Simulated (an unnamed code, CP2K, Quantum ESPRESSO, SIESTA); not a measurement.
## One structure in several programs: Tc3Pt (P1, 4 atoms in the cell)

Self-consistent single point, at a second geometry (lattice scaled by 0.98). First geometry:

```yaml
crystal:
  lattice:
    - [2.76231, 0.00000, 0.00000]
    - [-1.38115, 2.39223, 0.00000]
    - [0.00000, 0.00000, 8.95574]
  atoms:
    - { symbol: Tc, position: [0.01807, 0.00721, 0.00037] }
    - { symbol: Tc, position: [0.32258, 0.65382, 0.75791] }
    - { symbol: Tc, position: [0.32420, 0.66965, 0.23554] }
    - { symbol: Pt, position: [0.00182, 0.00265, 0.50617] }
```

Shared settings, as the unnamed code writes them: kpoints.mp_grid.grid = 8 8 2; scf.occupations.method = fermi_dirac; scf.occupations.width = 0.1 eV. Potentials and cutoffs stand in the table.

| code | model | ΔF from the first geometry (meV/atom) | pressure (GPa) | largest force (eV/Å) | cutoff |
|---|---|---|---|---|---|
| unnamed code | PBEsol, PAW files | -7.5 | 8.58 | 1.373 | default |
| SIESTA | GGA PBEsol, numerical atomic orbitals DZP, PseudoDojo PBEsol standard norm-conserving potentials (rewritten from UPF to PSML) | 8.6 | 12.29 | 1.753 | grid 400 Ry |
| CP2K | PBEsol, GPW, DZVP-MOLOPT-SR-GTH basis, GTH-PBE potentials (GTH_POTENTIALS) | -2.1 | 9.93 | 1.480 | grid 500 Ry |
| Quantum ESPRESSO | PBEsol, GBRV 1.5 ultrasoft (PBESOL) pseudopotentials | -9.2 | 7.72 | 1.375 | 40 Ry |

For Quantum ESPRESSO (by 0.5 GPa) the energy change implies a higher mean pressure, against the two pressures, than for the other programs: a sign of finite-basis (Pulay) stress.

Size of the force on each atom (eV/Å): Sizes of forces hide their directions.

```csv
code,Tc1,Tc2,Tc3,Pt4
unnamed code,0.337,0.348,1.373,0.810
SIESTA,0.508,0.327,1.753,1.049
CP2K,0.355,0.385,1.480,0.862
Quantum ESPRESSO,0.338,0.351,1.375,0.807
```

On the unnamed code's run: spin-orbit coupling is off. Spin polarisation is off.

The spread over the programs that give each value: ΔF from the first geometry within 17.8 meV/atom; pressure within 4.57 GPa; largest force within 0.380 eV/Å.

SIESTA and CP2K use small atom-centred bases, whose incompleteness enters pressures, forces and empty levels differently from a plane-wave cutoff. The unnamed code's pressure is given at a fixed set of plane waves, as the other plane-wave codes print theirs. In the pressure, SIESTA (by 4.14) and CP2K (by 1.78) lie more than 1 GPa from the median of the plane-wave programs. In the force vectors, SIESTA (by 0.381) and CP2K (by 0.107) lie more than 0.08 eV/Å from the median of the plane-wave programs.

The shared mesh is coarse (it stands for a supercell whose shortest vector is 18 Å), so the values are not converged in it.

The starting cell comes from a database of computed structures (which also holds hypothetical and non-ambient phases and stackings), without a prior relaxation at this level. Its atoms were displaced at random from the sites of space group no. 187. For this run, on top of that: lattice scaled by 0.98.

Keys are those of the unnamed code.
